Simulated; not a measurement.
H2Cl2NTi, doublet, geometry from GFN2-xTB (such geometries of metal compounds can be far from the true shape) (the multiplicity is a formal guess); B3LYP/cc-pVDZ.

The input:
Input for the program:
```yaml
crystal:
  periodic: [false, false, false]
  atoms:
    - {symbol: Ti, position_ang: [0.25327371, -0.08235133, 0.18967728]}
    - {symbol: Cl, position_ang: [-1.19032260, -1.49863929, -0.46810774]}
    - {symbol: Cl, position_ang: [-0.07407923, 1.90975647, -0.47880577]}
    - {symbol: N, position_ang: [1.66559035, -0.54156265, 1.24736453]}
    - {symbol: H, position_ang: [2.38841877, 0.09029330, 1.59407986]}
    - {symbol: H, position_ang: [1.87525834, -1.47661754, 1.59899797]}
basis:
  gaussian:
    orbitals: cc-pVDZ
hamiltonian:
  xc: b3lyp
magnetization: {spin_polarized: true, initial_magnetization: 1}
```

### Question
Predict the main parts of the log of this run.

### Answer

```
Functional definition: B3LYP
1076 factors; integrals over basis functions are off by at most 1.3e-3 eV
mean field evaluation 1: about -49682.2382 eV, gradient 4.2e1 eV
mean field evaluation 2: about -49664.5717 eV, gradient 7.1e1 eV
mean field evaluation 4: about -49688.8541 eV, gradient 1.2e1 eV
mean field evaluation 8: about -49689.5768 eV, gradient 4.7e-1 eV
mean field evaluation 16: about -49689.5786 eV, gradient 1.1e-3 eV
mean field evaluation 32: about -49688.8856 eV, gradient 4.2e0 eV
mean field -49689.57860639 eV, -1826.0583329788 hartree, gradient 2.6e-5 eV, S^2 0.754309; 4 other end points of the search recorded, 0 dependent functions left out
reference -49689.57890655 eV, -1826.0583440093 hartree; 33, 32 occupied and 70, 71 virtual orbitals, 1076 factors
Total energy: -49689.57890655 eV, -1826.0583440093 hartree
```
